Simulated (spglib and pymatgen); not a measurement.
Space group R-3c, hexagonal axes (No. 167); a = 6.6031 Å, b = 6.6031 Å, c = 17.7292 Å, α = 90.00°, β = 90.00°, γ = 120.00°

```tsv
atom	site	symmetry	x	y	z
In	12c	3.	0.0000	0.0000	0.1453
S	18e	.2	0.2991	0.2991	0.7500
```

Q: List the strongest reflections for Cu Kα radiation (λ = 1.54184 Å).

A: Simulated powder pattern, Cu Kα, λ = 1.54184 Å (kinematic, ideal powder, no thermal factors, no anomalous dispersion; the 30 strongest lines at most, above 1 %, up to 2θ = 90°):

| 2θ (°) | d (Å) | I/Imax (%) | hkl |
|---|---|---|---|
| 18.46 | 4.805 | 32 | (0 1 -1 2) |
| 25.43 | 3.503 | 100 | (1 0 -1 4) |
| 27.01 | 3.302 | 81 | (1 1 -2 0) |
| 31.03 | 2.882 | 23 | (1 1 -2 3) |
| 37.43 | 2.403 | 50 | (0 2 -2 4) |
| 40.99 | 2.202 | 66 | (1 1 -2 6) |
| 43.81 | 2.066 | 12 | (0 1 -1 8) |
| 46.76 | 1.943 | 48 | (2 1 -3 4) |
| 47.71 | 1.906 | 49 | (3 0 -3 0) |
| 52.22 | 1.752 | 3.9 | (2 0 -2 8) |
| 54.16 | 1.693 | 18 | (1 0 -1 10) |
| 54.22 | 1.692 | 3.9 | (1 1 -2 9) |
| 55.68 | 1.651 | 11 | (2 2 -4 0) |
| 57.54 | 1.602 | 3.6 | (3 0 -3 6)+(0 3 -3 6) |
| 59.77 | 1.547 | 6.2 | (1 2 -3 8) |
| 61.55 | 1.507 | 9.2 | (0 2 -2 10) |
| 62.16 | 1.493 | 14 | (1 3 -4 4) |
| 64.68 | 1.441 | 16 | (2 2 -4 6) |
| 68.44 | 1.371 | 15 | (2 1 -3 10) |
| 73.41 | 1.290 | 5.7 | (3 1 -4 8) |
| 75.59 | 1.258 | 13 | (3 2 -5 4) |
| 76.31 | 1.248 | 9.6 | (4 1 -5 0) |
| 77.15 | 1.236 | 5.3 | (0 1 -1 14) |
| 81.41 | 1.182 | 12 | (1 3 -4 10) |
| 83.49 | 1.158 | 5.7 | (2 0 -2 14) |
| 84.23 | 1.150 | 13 | (4 1 -5 6)+(1 4 -5 6) |
| 87.69 | 1.113 | 6.4 | (4 0 -4 10) |
| 88.24 | 1.107 | 4.6 | (0 5 -5 4) |
| 88.94 | 1.101 | 7.0 | (3 3 -6 0) |
| 89.75 | 1.093 | 9.1 | (1 2 -3 14) |

Structure: Materials Project mp-22375, relaxed with DFT. Worked out with spglib and pymatgen to 0.01 Å.
